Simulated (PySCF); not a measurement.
Constitutional and geometric isomers with formula C2H5B. All species are isolated molecules in the gas phase. One relaxed conformer stands for each flexible species; it need not be the lowest. Strings in code marks are SMILES.

These are PBE-D3(BJ)/def2-TZVP // B3LYP-D3(BJ)/def2-TZVP (PySCF 2.14.0) values and carry that method's errors. 

| species | dipole moment (D) | HOMO–LUMO gap (eV) | LUMO (eV) |
|---|---|---|---|
| `[H]/B=C/C` | 0.11 | … | … |
| `C=BC` | 1.67 | 3.40 | -1.68 |
| `C=CB` | – | 4.37 | -3.10 |
| `B1CC1` | 0.32 | 3.83 | -2.31 |

Task: Complete the blanks.

Result: 
- `[H]/B=C/C`, HOMO–LUMO gap (eV): 2.83
- `[H]/B=C/C`, LUMO (eV): -2.37
